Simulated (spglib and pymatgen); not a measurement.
```
CELL_PARAMETERS angstrom
      3.73711     2.15762     3.63171
     -3.73711     2.15762     3.63171
      0.00000    -4.31524     3.63171
ATOMIC_POSITIONS crystal
  Hf 0.83810 0.83810 0.83810
  Hf 0.16190 0.16190 0.16190
  Be 0.59745 0.59745 0.59745
  Be 0.40255 0.40255 0.40255
  Be 0.50000 0.00000 0.50000
  Be 0.50000 0.50000 0.00000
  Be 0.00000 0.50000 0.50000
  Be 0.50000 0.78815 0.21185
  Be 0.50000 0.21185 0.78815
  Be 0.21185 0.50000 0.78815
  Be 0.78815 0.50000 0.21185
  Be 0.78815 0.21185 0.50000
  Be 0.21185 0.78815 0.50000
  Be 0.34019 0.84464 0.84464
  Be 0.65981 0.15536 0.15536
  Be 0.84464 0.34019 0.84464
  Be 0.15536 0.65981 0.15536
  Be 0.84464 0.84464 0.34019
  Be 0.15536 0.15536 0.65981
```

Task: Compute the reciprocal basis b1, b2, b3 (a_i·b_j = 2π δ_ij).

Result: rows in 1/Å:
```
 0.8406   0.4853   0.5767
-0.8406   0.4853   0.5767
 0.0000  -0.9707   0.5767
```

Zone volume 1.412 Å⁻³.

Task: How many irreducible k-points remain of a Γ-centred 6×6×6 mesh, with time reversal?

Result: 32 of 216.

Task: Which high-symmetry points and path would a band plot use?

Result: This is not unique; one that fits is the path of Hinuma et al. (seekpath, lattice type hR1): Γ–T, T–H_2, H_0–L, L–Γ, Γ–S_0, S_2–F, F–Γ.

| point | k1 | k2 | k3 |
|---|---|---|---|
| Γ | 0.0000 | 0.0000 | 0.0000 |
| T | 0.5000 | 0.5000 | 0.5000 |
| H_2 | 0.5980 | 0.4020 | 0.5000 |
| H_0 | 0.5000 | -0.4020 | 0.4020 |
| L | 0.5000 | 0.0000 | 0.0000 |
| S_0 | 0.4510 | -0.4510 | 0.0000 |
| S_2 | 0.5490 | 0.0000 | 0.4510 |
| F | 0.5000 | 0.0000 | 0.5000 |

Structure: Materials Project mp-1105643, relaxed with DFT. Worked out with spglib and pymatgen to 0.01 Å.
